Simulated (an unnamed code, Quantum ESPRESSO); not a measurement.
# 1T-CdClBr, 1 layer: biaxial strain by an ASE script, part 2 of 2

How do the band edges of 1T-CdClBr, 1 layer move against the vacuum when the sheet is stretched?

Quantum ESPRESSO 7.5; plane-wave DFT, PBE, GBRV ultrasoft pseudopotentials; geometry by the unnamed code with PAW datasets.

So far: The starting structure; Geometry from the unnamed code.

## 3. Running the series

Under ESM bc1 levels count from the vacuum, or from the mean of the two vacuum levels where the sheet has a dipole, so band edges at unlike strains can be compared.

Level of this step: plane-wave DFT, PBE, GBRV ultrasoft pseudopotentials (Quantum ESPRESSO 7.5).

run.py reads:

```python
import json
import numpy as np
from ase import Atoms
from ase.calculators.espresso import Espresso, EspressoProfile

profile = EspressoProfile(command='mpirun -n 2 pw.x -nk 2', pseudo_dir='../pseudo')
pseudopotentials = {'Br': 'br_pbe_v1.4.uspp.F.UPF', 'Cd': 'cd_pbe_v1.uspp.F.UPF', 'Cl': 'cl_pbe_v1.4.uspp.F.UPF'}
system = {'ecutwfc': 40, 'ecutrho': 200, 'occupations': 'smearing', 'smearing': 'fd', 'degauss': 0.002}


def calculator(name, kpts, **extra):
    data = dict(control=dict(tprnfor=True, verbosity='high', disk_io='none'),
                system=system | extra,
                electrons=dict(conv_thr=1e-09, mixing_beta=0.4, mixing_mode='plain',
                               electron_maxstep=100))
    return Espresso(profile=profile, directory=name, pseudopotentials=pseudopotentials, kpts=kpts, input_data=data)


def centre(atoms):
    z = atoms.positions[:, 2]
    atoms.positions[:, 2] -= (z.max() + z.min()) / 2  # ESM wants the slab about z = 0
    return atoms

sheet = Atoms(
    ['Br', 'Cd', 'Cl'],
    scaled_positions=[
        [0.6666666667, 0.3333333333, 0.4130761787],
        [0.0000000000, 0.0000000000, 0.5065723529],
        [0.3333333333, 0.6666666667, 0.5886975079]],
    cell=[
        [3.987387306932, 0.000000000000, 0.000000000000],
        [-1.993693653466, 3.453178702531, 0.000000000000],
        [0.000000000000, 0.000000000000, 17.073852474800]],
    pbc=True)

rows = []
for strain in [-0.03, -0.015, 0.0, 0.015, 0.03]:
    atoms = sheet.copy()
    atoms.set_cell(sheet.cell.array * [[1 + strain], [1 + strain], [1]], scale_atoms=True)
    atoms = centre(atoms)
    atoms.calc = calculator(f's{strain:+.3f}', (12, 12, 1), assume_isolated='esm', esm_bc='bc1', nbnd=17)
    energy = atoms.get_potential_energy()
    levels = np.array([atoms.calc.get_eigenvalues(kpt=i) for i in range(len(atoms.calc.get_ibz_k_points()))])
    top, bottom = levels[:, 12].max(), levels[:, 13].min()
    direct = (levels[:, 13] - levels[:, 12]).min()
    rows.append([strain, energy, top, bottom, direct])
    print(f'strain {strain:+.3f}: E = {energy:.5f} eV, valence top {top:.3f}, conduction bottom {bottom:.3f}, '
          f'gap {bottom - top:.3f}, least direct gap {direct:.3f} eV')

x, energy, top, bottom, direct = np.array(rows).T
area = np.linalg.norm(np.cross(*sheet.cell[:2]))
stiffness = np.polyfit(x, energy, 2)[0] / area * 16.0218  # C11 + C12, heights clamped
print(f'valence and conduction edges move by {np.polyfit(x, top, 1)[0]:.2f} and {np.polyfit(x, bottom, 1)[0]:.2f} eV per unit biaxial strain')
print(f'C11 + C12 with clamped heights: {stiffness:.1f} N/m')
json.dump(dict(rows=rows, stiffness=stiffness), open('result.json', 'w'))
```

Launch:

```console
$ OMP_NUM_THREADS=1 python run.py
```

Log:

```text
strain -0.030: E = -2654.11550 eV, valence top -7.228, conduction bottom -3.760, gap 3.468, least direct gap 3.468 eV
strain -0.015: E = -2654.15796 eV, valence top -7.325, conduction bottom -3.944, gap 3.381, least direct gap 3.381 eV
strain +0.000: E = -2654.17336 eV, valence top -7.413, conduction bottom -4.123, gap 3.291, least direct gap 3.291 eV
strain +0.015: E = -2654.16502 eV, valence top -7.493, conduction bottom -4.296, gap 3.197, least direct gap 3.197 eV
strain +0.030: E = -2654.13559 eV, valence top -7.564, conduction bottom -4.463, gap 3.101, least direct gap 3.101 eV
valence and conduction edges move by -5.59 and -11.73 eV per unit biaxial strain
C11 + C12 with clamped heights: 61.9 N/m
```

The input that ASE wrote for the first run, and its log:

```
&CONTROL
   verbosity        = 'high'
   tprnfor          = .true.
   disk_io          = 'none'
   pseudo_dir       = '../pseudo'
/
&SYSTEM
   nbnd             = 17
   ecutwfc          = 40
   ecutrho          = 200
   occupations      = 'smearing'
   degauss          = 0.002
   smearing         = 'fd'
   assume_isolated  = 'esm'
   esm_bc           = 'bc1'
   ntyp             = 3
   nat              = 3
   ibrav            = 0
/
&ELECTRONS
   electron_maxstep = 100
   conv_thr         = 1e-09
   mixing_mode      = 'plain'
   mixing_beta      = 0.4
/
&IONS
/
&CELL
/
&FCP
/
&RISM
/
ATOMIC_SPECIES
Br 79.904 br_pbe_v1.4.uspp.F.UPF
Cd 112.414 cd_pbe_v1.uspp.F.UPF
Cl 35.45 cl_pbe_v1.4.uspp.F.UPF

K_POINTS automatic
12 12 1  0 0 0

CELL_PARAMETERS angstrom
3.86776568772404 0.00000000000000 0.00000000000000
-1.93388284386202 3.34958334145507 0.00000000000000
0.00000000000000 0.00000000000000 17.07385247480000

ATOMIC_POSITIONS angstrom
Br 1.9338828441 1.1165277804 -1.4992663331  
Cd 0.0000000000 0.0000000000 0.0970735522  
Cl -0.0000000002 2.2330555611 1.4992663331
```

```text
Program PWSCF v.7.5 starts
[citation notice left out]

     Parallel version (MPI & OpenMP), running on       2 processor cores
     Number of MPI processes:                 2
     Threads/MPI process:                     1

     MPI processes distributed on     1 nodes
[... 1 line left out ...]

Warning: card &CELL ignored
Warning: card &FCP ignored
Warning: card &RISM ignored

     Current dimensions of program PWSCF are:
     Max number of different atomic species (ntypx) = 10
     Max number of k-points (npk) =  40000
     Max angular momentum in pseudopotentials (lmaxx) =  4
     Message from routine setup:
     using ibrav=0 with symmetry is DISCOURAGED, use correct ibrav instead

     K-points division:     npool     =       2
     Subspace diagonalization in iterative solution of the eigenvalue problem:
     a serial algorithm will be used

     G-vector sticks info
     --------------------
     sticks:   dense  smooth     PW     G-vecs:    dense   smooth      PW
     Sum         745     583    169                71425    51087    8147

     Using Slab Decomposition

     bravais-lattice index     =            0
     lattice parameter (alat)  =       7.3090  a.u.
     unit-cell volume          =    1492.7225 (a.u.)^3
     number of atoms/cell      =            3
     number of atomic types    =            3
     number of electrons       =        26.00
     number of Kohn-Sham states=           17
     kinetic-energy cutoff     =      40.0000  Ry
     charge density cutoff     =     200.0000  Ry
     scf convergence threshold =      1.0E-09
     mixing beta               =       0.4000
     number of iterations used =            8  plain     mixing
     Exchange-correlation=  SLA  PW   PBX  PBC
                           (   1   4   3   4   0   0   0)

     Effective Screening Medium Method
     =================================
     Boundary Conditions: Vacuum-Slab-Vacuum
     total charge in unit cell        =   0.0000
     grid points for fit at edges     =        4

[... 10 lines left out ...]
     PseudoPot. # 1 for Br read from file:
     ../pseudo/br_pbe_v1.4.uspp.F.UPF
     Pseudo is Ultrasoft + core correction, Zval =  7.0
     Generated by new atomic code, or converted to UPF format
     Using radial grid of  879 points,  6 beta functions with:
                l(1) =   0
                l(2) =   0
                l(3) =   1
                l(4) =   1
                l(5) =   2
                l(6) =   2
     Q(r) pseudized with  8 coefficients,  rinner =    1.100   1.100   1.100
                                                       1.100   1.100

     PseudoPot. # 2 for Cd read from file:
     ../pseudo/cd_pbe_v1.uspp.F.UPF
     Pseudo is Ultrasoft + core correction, Zval = 12.0
     Generated by new atomic code, or converted to UPF format
     Using radial grid of  889 points,  6 beta functions with:
                l(1) =   0
[... 457 lines left out ...]

          k = 0.0000 0.0000 0.0000 (  6419 PWs)   bands (ev):

   -21.3041 -20.6727 -14.2067 -14.2067 -14.0300 -13.8153 -13.8153 -10.4461
    -8.3174  -8.2700  -8.2700  -7.2278  -7.2278  -3.7595  -1.6610  -0.5346
    -0.2716

     occupation numbers
     1.0000   1.0000   1.0000   1.0000   1.0000   1.0000   1.0000   1.0000
     1.0000   1.0000   1.0000   1.0000   1.0000   0.0000   0.0000   0.0000
     0.0000

[... 144 lines left out ...]

     the Fermi energy is    -5.2396 ev

!    total energy              =    -195.07390836 Ry
     estimated scf accuracy    <          7.4E-11 Ry
     smearing contrib. (-TS)   =       0.00000000 Ry
     internal energy E=F+TS    =    -195.07390836 Ry

     The total energy is F=E-TS. E is the sum of the following terms:
     one-electron contribution =     450.67797370 Ry
     hartree contribution      =    -218.90705437 Ry
     xc contribution           =     -75.04639753 Ry
     ewald contribution        =    -351.79843017 Ry

     convergence has been achieved in  15 iterations

     negative rho (up, down):  3.724E-02 0.000E+00

     Forces acting on atoms (cartesian axes, Ry/au):

     atom    1 type  1   force =     0.00000000    0.00000000   -0.01569232
     atom    2 type  2   force =     0.00000000    0.00000000    0.00069797
     atom    3 type  3   force =     0.00000000    0.00000000    0.01497811
     The non-local contrib.  to forces
     atom    1 type  1   force =     0.00000000   -0.00000000   -0.01071364
     atom    2 type  2   force =     0.00000000    0.00000000    0.03953820
     atom    3 type  3   force =     0.00000000    0.00000000   -0.15856820
     The ionic contribution  to forces
     atom    1 type  1   force =    -0.00000000    0.00000000  -33.12113018
     atom    2 type  2   force =    -0.00000000    0.00000000    1.06107185
     atom    3 type  3   force =     0.00000000   -0.00000000   32.06005833
     The local contribution  to forces
     atom    1 type  1   force =    -0.00000001    0.00000000   33.13527601
     atom    2 type  2   force =    -0.00000000   -0.00000000   -1.09850941
     atom    3 type  3   force =     0.00000000   -0.00000000  -31.88984735
     The core correction contribution to forces
     atom    1 type  1   force =     0.00000000   -0.00000000   -0.01912680
     atom    2 type  2   force =    -0.00000000    0.00000000   -0.00138915
     atom    3 type  3   force =    -0.00000000    0.00000000    0.00332699
     The Hubbard contrib.    to forces
     atom    1 type  1   force =     0.00000000    0.00000000    0.00000000
     atom    2 type  2   force =     0.00000000    0.00000000    0.00000000
     atom    3 type  3   force =     0.00000000    0.00000000    0.00000000
     The SCF correction term to forces
     atom    1 type  1   force =    -0.00000000    0.00000000    0.00000229
     atom    2 type  2   force =     0.00000000    0.00000000   -0.00001352
     atom    3 type  3   force =     0.00000000   -0.00000000    0.00000833

     Total force =     0.021704     Total SCF correction =     0.000016
     Message from routine punch:
     Nothing written, as per user request (disk_io='none')

[... 1 line left out ...]

[... 1 line left out ...]

[... 1 line left out ...]

[... 3 lines left out ...]

[... 1 line left out ...]

[... 2 lines left out ...]

[... 1 line left out ...]

[... 1 line left out ...]

=------------------------------------------------------------------------------=
   JOB DONE.
=------------------------------------------------------------------------------=
```

Numbers from this step:

```
biaxial stiffness : 61.88 N/m
```

The band edge from the vacuum level by biaxial strain:

```csv
biaxial strain (%),valence top (eV),conduction bottom (eV)
-3.00,-7.23,-3.76
-1.50,-7.33,-3.94
0.00,-7.41,-4.12
1.50,-7.49,-4.30
3.00,-7.56,-4.46
```

The gap by biaxial strain:

```csv
biaxial strain (%),on the mesh (eV),least direct (eV)
-3.00,3.47,3.47
-1.50,3.38,3.38
0.00,3.29,3.29
1.50,3.20,3.20
3.00,3.10,3.10
```

The energy over the lowest by biaxial strain:

```csv
biaxial strain (%),energy over the lowest (meV)
-3.00,57.9
-1.50,15.4
0.00,0
1.50,8.34
3.00,37.8
```

## 4. Running the series: vdW-DF-cx, GBRV ultrasoft

Level of this step: plane-wave DFT, vdW-DF-cx, GBRV ultrasoft pseudopotentials made under PBE (Quantum ESPRESSO 7.5). input_dft overrides the functional of the files.

run.py, as its differences from the input of step 3:

```diff
@@ -7,3 +7,3 @@
 pseudopotentials = {'Br': 'br_pbe_v1.4.uspp.F.UPF', 'Cd': 'cd_pbe_v1.uspp.F.UPF', 'Cl': 'cl_pbe_v1.4.uspp.F.UPF'}
-system = {'ecutwfc': 40, 'ecutrho': 200, 'occupations': 'smearing', 'smearing': 'fd', 'degauss': 0.002}
+system = {'ecutwfc': 40, 'ecutrho': 200, 'input_dft': 'vdw-df-cx', 'occupations': 'smearing', 'smearing': 'fd', 'degauss': 0.002}
```

Launch:

```console
$ OMP_NUM_THREADS=1 python run.py
```

Log:

```text
strain -0.030: E = -2649.44651 eV, valence top -7.313, conduction bottom -3.913, gap 3.400, least direct gap 3.400 eV
strain -0.015: E = -2649.45470 eV, valence top -7.409, conduction bottom -4.091, gap 3.317, least direct gap 3.317 eV
strain +0.000: E = -2649.43745 eV, valence top -7.495, conduction bottom -4.265, gap 3.230, least direct gap 3.230 eV
strain +0.015: E = -2649.39813 eV, valence top -7.573, conduction bottom -4.433, gap 3.140, least direct gap 3.140 eV
strain +0.030: E = -2649.33925 eV, valence top -7.642, conduction bottom -4.596, gap 3.046, least direct gap 3.046 eV
valence and conduction edges move by -5.49 and -11.38 eV per unit biaxial strain
C11 + C12 with clamped heights: 57.7 N/m
```

Numbers from this step:

```
biaxial stiffness : 57.71 N/m
```

Band edge from the vacuum level against biaxial strain:

```csv
biaxial strain (%),valence top (eV),conduction bottom (eV)
-3.00,-7.31,-3.91
-1.50,-7.41,-4.09
0.00,-7.50,-4.26
1.50,-7.57,-4.43
3.00,-7.64,-4.60
```

Table of gap by biaxial strain:

```csv
biaxial strain (%),on the mesh (eV),least direct (eV)
-3.00,3.40,3.40
-1.50,3.32,3.32
0.00,3.23,3.23
1.50,3.14,3.14
3.00,3.05,3.05
```

Energy over the lowest against biaxial strain:

```csv
biaxial strain (%),energy over the lowest (meV)
-3.00,8.20
-1.50,0
0.00,17.3
1.50,56.6
3.00,115
```

## 5. The script, with ecutrho = 20

Another try, with an input changed as a hurried user might.

Level of this step: plane-wave DFT, PBE, GBRV ultrasoft pseudopotentials (Quantum ESPRESSO 7.5).

run.py, as its differences from the input of step 3:

```diff
@@ -7,3 +7,3 @@
 pseudopotentials = {'Br': 'br_pbe_v1.4.uspp.F.UPF', 'Cd': 'cd_pbe_v1.uspp.F.UPF', 'Cl': 'cl_pbe_v1.4.uspp.F.UPF'}
-system = {'ecutwfc': 40, 'ecutrho': 200, 'occupations': 'smearing', 'smearing': 'fd', 'degauss': 0.002}
+system = {'ecutwfc': 40, 'ecutrho': 20, 'occupations': 'smearing', 'smearing': 'fd', 'degauss': 0.002}
 
@@ -14,3 +14,3 @@
                 electrons=dict(conv_thr=1e-09, mixing_beta=0.4, mixing_mode='plain',
-                               electron_maxstep=100))
+                               electron_maxstep=60))
     return Espresso(profile=profile, directory=name, pseudopotentials=pseudopotentials, kpts=kpts, input_data=data)
@@ -36,3 +36,3 @@
 rows = []
-for strain in [-0.03, -0.015, 0.0, 0.015, 0.03]:
+for strain in [-0.03, -0.015, 0.0]:
     atoms = sheet.copy()
```

Launch:

```console
$ OMP_NUM_THREADS=1 python run.py
```

Log:

```text
subprocess.CalledProcessError: the calculator's command failed
```

The input that ASE wrote for the run that failed, and its log:

```
&CONTROL
   verbosity        = 'high'
   tprnfor          = .true.
   disk_io          = 'none'
   pseudo_dir       = '../pseudo'
/
&SYSTEM
   nbnd             = 17
   ecutwfc          = 40
   ecutrho          = 20
   occupations      = 'smearing'
   degauss          = 0.002
   smearing         = 'fd'
   assume_isolated  = 'esm'
   esm_bc           = 'bc1'
   ntyp             = 3
   nat              = 3
   ibrav            = 0
/
&ELECTRONS
   electron_maxstep = 60
   conv_thr         = 1e-09
   mixing_mode      = 'plain'
   mixing_beta      = 0.4
/
&IONS
/
&CELL
/
&FCP
/
&RISM
/
ATOMIC_SPECIES
Br 79.904 br_pbe_v1.4.uspp.F.UPF
Cd 112.414 cd_pbe_v1.uspp.F.UPF
Cl 35.45 cl_pbe_v1.4.uspp.F.UPF

K_POINTS automatic
12 12 1  0 0 0

CELL_PARAMETERS angstrom
3.86776568772404 0.00000000000000 0.00000000000000
-1.93388284386202 3.34958334145507 0.00000000000000
0.00000000000000 0.00000000000000 17.07385247480000

ATOMIC_POSITIONS angstrom
Br 1.9338828441 1.1165277804 -1.4992663331  
Cd 0.0000000000 0.0000000000 0.0970735522  
Cl -0.0000000002 2.2330555611 1.4992663331
```

```text
Program PWSCF v.7.5 starts
[citation notice left out]

     Parallel version (MPI & OpenMP), running on       2 processor cores
     Number of MPI processes:                 2
     Threads/MPI process:                     1

     MPI processes distributed on     1 nodes
[... 1 line left out ...]

Warning: card &CELL ignored
Warning: card &FCP ignored
Warning: card &RISM ignored

     Current dimensions of program PWSCF are:
     Max number of different atomic species (ntypx) = 10
     Max number of k-points (npk) =  40000
     Max angular momentum in pseudopotentials (lmaxx) =  4

 %%%%%%%%%%%%%%%%%%%%%%%%%%%%%%%%%%%%%%%%%%%%%%%%%%%%%%%%%%%%%%%%%%%%%%%%%%%%%%
     Error in routine set_cutoff (1):
     ecutrho <= ecutwfc?!?
 %%%%%%%%%%%%%%%%%%%%%%%%%%%%%%%%%%%%%%%%%%%%%%%%%%%%%%%%%%%%%%%%%%%%%%%%%%%%%%

     stopping ...
```

The run ended with an error.

The fault put into the input: a density cutoff under four times the waves' (ecutrho = 20).

ecutrho can't lie under ecutwfc; four times for norm-conserving files and more for ultrasoft ones is the rule.

## 6. A check by hand

Under equal strain ε in the plane, E = A (C11 + C12) ε². From the points at ±1.5 %: d²E/dε² = (15.40 + 8.34 − 2 × 0.00) meV / 0.015² = 106 eV, and 106/(2 × 13.769 Å²) × 16.02 = 61 N/m.

## 7. What came out

```json
{
 "C11 + C12, heights clamped, PBE, GBRV ultrasoft": "62 N/m",
 "gap on the mesh at zero strain, PBE, GBRV ultrasoft": "3.29 eV",
 "valence top below the mean of the two vacuum levels at zero strain, PBE, GBRV ultrasoft": "7.41 eV",
 "shift of the valence top per unit biaxial strain, PBE, GBRV ultrasoft": "-5.6 eV",
 "shift of the conduction bottom per unit biaxial strain, PBE, GBRV ultrasoft": "-11.7 eV",
 "C11 + C12, heights clamped, vdW-DF-cx, GBRV ultrasoft (made under PBE)": "58 N/m",
 "gap on the mesh at zero strain, vdW-DF-cx, GBRV ultrasoft (made under PBE)": "3.23 eV",
 "valence top below the mean of the two vacuum levels at zero strain, vdW-DF-cx, GBRV ultrasoft (made under PBE)": "7.50 eV",
 "shift of the valence top per unit biaxial strain, vdW-DF-cx, GBRV ultrasoft (made under PBE)": "-5.5 eV",
 "shift of the conduction bottom per unit biaxial strain, vdW-DF-cx, GBRV ultrasoft (made under PBE)": "-11.4 eV"
}
```

The sheet's biaxial stiffness comes to 62 N/m and its gap at zero strain to 3.29 eV (PBE, GBRV ultrasoft). From −3 % to +3 % the gap on the mesh goes from 3.47 to 3.10 eV; it is direct at every strain. Heights are clamped under strain, which makes a sheet with several atomic planes too stiff. Zero strain is the PBE cell; under vdW-DF-cx the energy is lowest near -1.8 %, so its stiffness is taken away from its own minimum. Semilocal gaps are too small. The sheet carries a dipole, so the two faces have unlike vacuum levels and the zero lies between them. Spin-orbit coupling is left out; depending on the atoms that carry the levels of interest, it can split and shift them by tens to hundreds of meV.

[Logs are printed without paths, hosts, clocks, repeated set-up lines and the standing remarks that a program may print on its own settings, such as how far it seeks lower states.]

[Hosts, paths, dates, database ids (printed as entryN), source tags and the programs' standing remarks are cut or masked in the printed files.]

[Maps of the electrostatic potential energy from the unnamed code leave out the sawtooth potential of an applied field or a dipole correction, so their vacuum need not be flat; planar profiles and work functions include it.]
